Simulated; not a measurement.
DFT, PBE, plane waves, the program's default PAW files: Cs2KInCl6, atoms displaced (from the phase in space group 225, mp-1112759) (Cl6KInCs2), 10 atoms. Basis and mesh were picked for this test and aren't claimed converged.

```yaml
cell: 7.89, 7.89, 7.89 Å; 60, 60, 60°
distance_to_the_nearest_atom: 2.51 to 3.89 Å
task: single point
k mesh: 4×4×4
hamiltonian.xc: pbe
kind_of_files: paw
scf.occupations.method: fermi_dirac
scf.occupations.width: 0.05 eV
output.forces: true
binding of workers (--pin): off
k-point pools (--kpoint-pools): 1
memory maximum (--max-ram): 8GiB
accuracy: medium (default)
basis.precision: auto (default)
basis.xc_grid: 2 (default)
scf.mixing.algorithm: auto (default)
scf.mixing.preconditioner: auto (default)
scf.convergence.dr2_threshold: 3.47132e-07 (default)
scf.lower_state_search: light (default)
k-points after symmetry: 36
bands_at_the_start: 51
electrons: 82
plane waves at Γ: 6855
cutoff (eV): 420
FFT grid: 54×54×54
symmetry_operations: 1
```

One run each.

All on 4 threads. Base settings, kept where nothing else is said: scf.eigensolver.kind = auto (default), scf.eigensolver.mixed_precision = false (default), scf.eigensolver.cushion = auto (default), scf.eigensolver.full_accuracy = false (default), scf.algorithm = auto (default) (scf.eigensolver.max_subspace_factor, scf.eigensolver.real_solve not set). The settings tried:
- scf.eigensolver.full_accuracy = true
- scf.eigensolver.real_solve = false
- scf.eigensolver.kind = davidson, scf.eigensolver.max_subspace_factor = 2
- scf.eigensolver.kind = davidson, scf.eigensolver.cushion = true
- the base settings
- scf.eigensolver.kind = davidson, scf.eigensolver.mixed_precision = true
- scf.eigensolver.kind = davidson, scf.eigensolver.max_subspace_factor = 6
- scf.algorithm = density_mixing
- scf.eigensolver.kind = davidson
- scf.eigensolver.mixed_precision = true
- scf.algorithm = direct_min

Question: Predict which of these converge in the fewest applications of H to a band.

Answer: Fewest applications of H to a band, with those close behind: scf.eigensolver.real_solve = false (29229); the base settings (29495); scf.algorithm = density_mixing (29495). Most among those that reach the base run's result: scf.algorithm = direct_min (89051). All converged.

```
setting                                                                   applications of H to a band  SCF iterations (all cycles of the run, searches included)        end
------------------------------------------------------------------------  ---------------------------  ---------------------------------------------------------  ---------
scf.eigensolver.real_solve = false                                                              29229                                                          6  converged
the base settings                                                                               29495                                                          6  converged
scf.algorithm = density_mixing                                                                  29495                                                          6  converged
scf.eigensolver.kind = davidson                                                                 39923                                                          6  converged
scf.eigensolver.kind = davidson, scf.eigensolver.max_subspace_factor = 6                        41168                                                          6  converged
scf.eigensolver.kind = davidson, scf.eigensolver.mixed_precision = true                         43368                                                          6  converged
scf.eigensolver.mixed_precision = true                                                          43368                                                          6  converged
scf.eigensolver.kind = davidson, scf.eigensolver.cushion = true                                 46177                                                          6  converged
scf.eigensolver.kind = davidson, scf.eigensolver.max_subspace_factor = 2                        52207                                                          6  converged
scf.eigensolver.full_accuracy = true                                                            58268                                                          6  converged
scf.algorithm = direct_min                                                                      89051                                                          6  converged
```

An iteration's cost differs between solvers, so these counts don't give the time.

Keys are those of the program.
